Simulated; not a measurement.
# Band edges and screening of Hf₂C MXenes

How do lattice constant, gap, band edges against the vacuum and out-of-plane screening change with the termination?

How it was computed: unnamed code, plane waves with PAW datasets (the program's set soft_2), PBE with D3(BJ) or D4 dispersion as listed, spin-polarised where a moment is listed. Cell and atoms are relaxed, then single points with 18 Å of vacuum and a dipole correction give the bands along the symmetry path and the vacuum levels; the slope of the dipole p over the fields up to 0.1 V/Å along the normal (atoms held, so electronic screening alone; stronger fields, where run, are left out of the fit) is quoted as p/(ε₀AE), the thickness of a perfect conductor with the same dipole.

The runs side by side:

```
        layer  upper / lower face  dispersion  moment (μB a cell)  a (Å)  gap (eV)  ionisation energy (eV)  affinity (eV)  work function (eV)  vacuum step (eV)  outer atoms apart (Å)  equivalent conductor (Å)
 Hf2CF2 MXene               F / F          D3                   -   3.26      none                       -              -                3.61              0.00                   5.11                      5.31
 Hf2CO2 MXene               O / O          D3                   -   3.26      0.97                    5.37           4.40                   -              0.00                   4.63                      5.53
 Hf2COS MXene               O / S          D3                   -   3.33      none                       -              -                4.64             −1.34                   5.20                      6.60
Hf2CCl2 MXene             Cl / Cl          D3                   -   3.38      none                       -              -                3.80              0.00                   5.92                      7.15
 Hf2CS2 MXene               S / S          D3                   -   3.41      none                       -              -                6.13              0.00                   5.76                      7.57
```

**Answer.** The rows are sorted by lattice constant, from 3.26 Å (Hf2CF2 MXene) to 3.41 Å (Hf2CS2 MXene). 1 of the 5 layers has a gap over 0.05 eV: Hf2CO2 MXene, 0.97 eV. The equivalent conductor thickness less the distance between the outer atoms runs from +0.2 to +1.8 Å. The work functions of the gapless layers run from 3.61 eV (Hf2CF2 MXene) to 6.13 eV (Hf2CS2 MXene). Hf2COS MXene carries a dipole and a step between the vacuum levels, 1.34 eV.

What the numbers leave out: PBE gaps usually lie under quasiparticle gaps, and spin-orbit coupling and excitons are left out. The layers are built from prototypes, and no phonons were run to test their stability; OH-capped layers and open-shell layers run without spin are not listed. In the rows with elements from Sb on, spin-orbit coupling can change gaps by tenths of an eV. The terminations sit over the metal atoms of the far layer; the site over carbon or nitrogen, which some of these compounds prefer, was not run. Edges and work functions are for the upper face; the vacuum step is the upper vacuum level less the lower. The table is a selection: not every member that was run is listed.

Measured cost of this study's runs, whether or not they are used above (PBE-D3(BJ), 5 atoms, cutoff 420 eV), all on 2 threads of Arm Neoverse V2, shared host:

| run | k-mesh | runs | wall time |
| --- | --- | --- | --- |
| cell relaxation | 12×12×1 | 5 | 69 s to 2.5 min each |
| SCF, bands and DOS | 18×18×1 | 5 | 26 to 36 s each |
| SCF and bands | 18×18×1 | 10 | 29 to 39 s each |

[Logs are printed without paths, hosts, clocks, repeated set-up lines and the standing remarks that a program may print on its own settings, such as how far it seeks lower states.]
